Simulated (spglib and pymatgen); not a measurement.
RbCr5S8: monoclinic, a = 18.0103 Å, b = 3.4997 Å, c = 8.7648 Å, α = 90.00°, β = 105.18°, γ = 90.00°.

Problem. Compute d for (2 -1 3) and (1 -1 0) and their interplanar angle.

Solution. d(2 -1 3) = 2.033 Å, d(1 -1 0) = 3.431 Å, angle between normals 49.2°; both lie in the zone [3 3 -1].

Problem. Give the spacings of the planes (2 -1 -1) and (-1 3 0) and the angle between them.

Solution. d(2 -1 -1) = 3.135 Å, d(-1 3 0) = 1.164 Å, angle between normals 155.7°; both lie in the zone [315].

Problem. Compute d for (-1 1 3) and (-1 3 3) and their interplanar angle.

Solution. d(-1 1 3) = 2.236 Å, d(-1 3 3) = 1.083 Å, angle between normals 28.4°; both lie in the zone [-3 0 -1].

Coordinates from mp-7295 of the Materials Project (computed, not measured). Analysis: spglib and pymatgen, 0.01 Å.
